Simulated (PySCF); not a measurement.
Gas-phase reaction: WF5OH + HOF ⇌ WF6 + H2O + O

Energies from PySCF, thermal terms from the rigid-rotor harmonic-oscillator model, ideal gas at 1 bar. † marks an energy on the PBE0/def2-TZVP geometry and frequencies; other levels use their own. MP2 and CCSD(T) freeze the core. Open shells (unrestricted): O (multiplicity 3, electronic degeneracy 9); the rest are closed-shell singlets. Spin-orbit splitting is ignored; it lowers the true energy and changes the entropy of O. W: scalar-relativistic def2 core potential, no spin-orbit coupling. WF5OH: computed as isolated molecules; such fragments, hydroxides, amides, oligomers or adducts are transient or little studied in the gas. MP2 isn't extrapolated to the basis-set limit; its ΔH°(298 K) is 36.4 kJ in def2-SVP and 48.0 kJ in def2-TZVPP. CCSD(T) isn't extrapolated to the basis-set limit. The harmonic model lacks anharmonicity and excited electronic states, which grow with temperature; levels with a mode under 35 cm⁻¹ are left out. Soft modes under 120 cm⁻¹ make the harmonic entropy rough for WF5OH. Warning, large T1 diagnostic: WF5OH, WF6 (CCSD(T)/def2-SVP†).

ΔH° and ΔS° at 298 K: CCSD(T)/def2-SVP† 28 kJ, 80 J/K; M06-2X/def2-TZVP† 58 kJ, 80 J/K; MP2/def2-TZVPP† 48 kJ, 80 J/K; PBE/def2-SVP 121 kJ, 74 J/K; PBE/def2-TZVP† 102 kJ, 80 J/K.

**Question.** With the heat capacities included, give log10 K (1 bar) at 500, 600, 800, 1400, 1600 K from CCSD(T)/def2-SVP†, M06-2X/def2-TZVP†, MP2/def2-TZVPP†, PBE/def2-SVP, PBE/def2-TZVP†.

**Answer.** 
| T (K) | CCSD(T)/def2-SVP† | M06-2X/def2-TZVP† | MP2/def2-TZVPP† | PBE/def2-SVP | PBE/def2-TZVP† |
|---|---|---|---|---|---|
| 500 | 1.3 | -1.9 | -0.8 | -8.7 | -6.5 |
| 600 | 1.8 | -0.8 | 0.0 | -6.6 | -4.7 |
| 800 | 2.4 | 0.4 | 1.1 | -4.0 | -2.4 |
| 1400 | 3.2 | 2.1 | 2.4 | -0.6 | 0.4 |
| 1600 | 3.3 | 2.3 | 2.6 | -0.1 | 0.9 |
